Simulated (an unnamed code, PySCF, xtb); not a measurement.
Process, species as SMILES: CCN([SiH3])CC → CC(C)(C)N[SiH3]
Each molecule is optimised on its own at B3LYP-D3(BJ)/def2-TZVP (unnamed code), one conformer each, not searched for the lowest. Frequencies are from the unnamed code or PySCF.

Property: isomerisation energy (enthalpy at 298 K, with B3LYP-D3(BJ) rigid-rotor harmonic-oscillator terms), in kcal/mol. Correlated levels leave the core frozen unless marked. Spin-orbit coupling is left out. No relativistic terms. CBS marks a two-point X^-3 extrapolation of the correlation energy; Hartree-Fock from the larger set. The bracket is a focal-point correction in the basis named.

| level | program | isomerisation energy (kcal/mol) |
|---|---|---|
| GFN2-xTB | xtb | -5.2 |
| HF/aug-cc-pV(D+d)Z | unnamed code | -11.4 |
| revPBE/def2-TZVPD | unnamed code | -9.5 |
| r2SCAN-D3(BJ)/def2-TZVPD | unnamed code + dftd3 | -12.0 |
| B3LYP-D3(BJ)/def2-TZVPD | unnamed code + dftd3 | -10.6 |
| B3LYP-D4/def2-TZVPD | unnamed code + dftd4 | -10.6 |
| PBE0/def2-TZVP | unnamed code | -10.5 |
| r2SCANh-D4/def2-TZVPD | unnamed code + dftd4 | -12.0 |
| r2SCAN0-D4/def2-TZVPD | unnamed code + dftd4 | -12.0 |
| HSE06-D4/def2-TZVPD | unnamed code + dftd4 | -11.0 |
| MP2/cc-pV(T+d)Z | unnamed code | -13.2 |
| SCS-MP2/STO-3G | unnamed code | -3.2 |
| SCS-MP2/aug-cc-pV(D+d)Z | unnamed code | -13.6 |
| SCS-MP2/cc-pV(T+d)Z | unnamed code | -12.3 |
| CCSD/STO-3G | unnamed code | -2.8 |
| CCSD/6-31G | unnamed code | -13.3 |
| CCSD/cc-pwCVTZ | unnamed code | -12.2 |
| CCSD(T)/6-31G* | unnamed code | -10.9 |
| CCSD(T) with core electrons (1s frozen past Ne)/cc-pwCVTZ | unnamed code | -12.4 |
| RI-MP2/CBS(aug-cc-pV(T+d)Z,aug-cc-pV(Q+d)Z)+[CCSD(T)-MP2]/aug-cc-pV(D+d)Z | unnamed code | -12.6 |
| RI-MP2/CBS(aug-cc-pV(T+d)Z,aug-cc-pV(Q+d)Z)+[CCSD(T)-MP2]/aug-cc-pV(T+d)Z | unnamed code | -12.7 |
